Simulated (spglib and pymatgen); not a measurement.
**Zr18Co5Sn4 in Pm**

Space group Pm (No. 6); a = 8.013 Å, b = 3.349 Å, c = 21.199 Å, α = 90.00°, β = 100.88°, γ = 90.00°

```json
[
 {"atom": "Zr", "site": "1a", "symmetry": "m", "x": "0.7573", "y": "0.0000", "z": "0.9993"},
 {"atom": "Zr", "site": "1a", "symmetry": "m", "x": "0.4223", "y": "0.0000", "z": "0.3354"},
 {"atom": "Zr", "site": "1a", "symmetry": "m", "x": "0.0890", "y": "0.0000", "z": "0.6685"},
 {"atom": "Zr", "site": "1a", "symmetry": "m", "x": "0.7462", "y": "0.0000", "z": "0.2520"},
 {"atom": "Zr", "site": "1a", "symmetry": "m", "x": "0.4124", "y": "0.0000", "z": "0.5857"},
 {"atom": "Zr", "site": "1a", "symmetry": "m", "x": "0.0775", "y": "0.0000", "z": "0.9166"},
 {"atom": "Zr", "site": "1a", "symmetry": "m", "x": "0.1629", "y": "0.0000", "z": "0.0795"},
 {"atom": "Zr", "site": "1a", "symmetry": "m", "x": "0.8312", "y": "0.0000", "z": "0.4152"},
 {"atom": "Zr", "site": "1a", "symmetry": "m", "x": "0.4998", "y": "0.0000", "z": "0.7472"},
 {"atom": "Zr", "site": "1b", "symmetry": "m", "x": "0.0626", "y": "0.5000", "z": "0.3343"},
 {"atom": "Zr", "site": "1b", "symmetry": "m", "x": "0.7393", "y": "0.5000", "z": "0.6513"},
 {"atom": "Zr", "site": "1b", "symmetry": "m", "x": "0.4047", "y": "0.5000", "z": "0.9840"},
 {"atom": "Zr", "site": "1b", "symmetry": "m", "x": "0.8675", "y": "0.5000", "z": "0.1314"},
 {"atom": "Zr", "site": "1b", "symmetry": "m", "x": "0.5682", "y": "0.5000", "z": "0.4798"},
 {"atom": "Zr", "site": "1b", "symmetry": "m", "x": "0.2364", "y": "0.5000", "z": "0.8118"},
 {"atom": "Zr", "site": "1b", "symmetry": "m", "x": "0.4039", "y": "0.5000", "z": "0.2015"},
 {"atom": "Zr", "site": "1b", "symmetry": "m", "x": "0.0269", "y": "0.5000", "z": "0.5377"},
 {"atom": "Zr", "site": "1b", "symmetry": "m", "x": "0.6914", "y": "0.5000", "z": "0.8692"},
 {"atom": "Co", "site": "1b", "symmetry": "m", "x": "0.0015", "y": "0.5000", "z": "0.9985"},
 {"atom": "Co", "site": "1b", "symmetry": "m", "x": "0.6656", "y": "0.5000", "z": "0.3351"},
 {"atom": "Co", "site": "1b", "symmetry": "m", "x": "0.3335", "y": "0.5000", "z": "0.6666"},
 {"atom": "Co", "site": "1a", "symmetry": "m", "x": "0.7781", "y": "0.0000", "z": "0.5547"},
 {"atom": "Co", "site": "1a", "symmetry": "m", "x": "0.4441", "y": "0.0000", "z": "0.8893"},
 {"atom": "Sn", "site": "1a", "symmetry": "m", "x": "0.5489", "y": "0.0000", "z": "0.1064"},
 {"atom": "Sn", "site": "1a", "symmetry": "m", "x": "0.2278", "y": "0.0000", "z": "0.4490"},
 {"atom": "Sn", "site": "1a", "symmetry": "m", "x": "0.8892", "y": "0.0000", "z": "0.7775"},
 {"atom": "Sn", "site": "1a", "symmetry": "m", "x": "0.1114", "y": "0.0000", "z": "0.2222"}
]
```

### Question
Do the factor-group analysis of the Γ-point phonons.

### Answer
Point group m, 27 atoms in the primitive cell, 81 modes. Γ = 54A' + 27A''. Acoustic: 2A' + A''. IR active: 52A' + 26A''. Raman active: 52A' + 26A''. Silent: none. (Labels as in phonopy's character tables, standard setting.)

Structure: Materials Project mp-1216388, relaxed with DFT. Analysis: spglib and pymatgen, 0.01 Å.
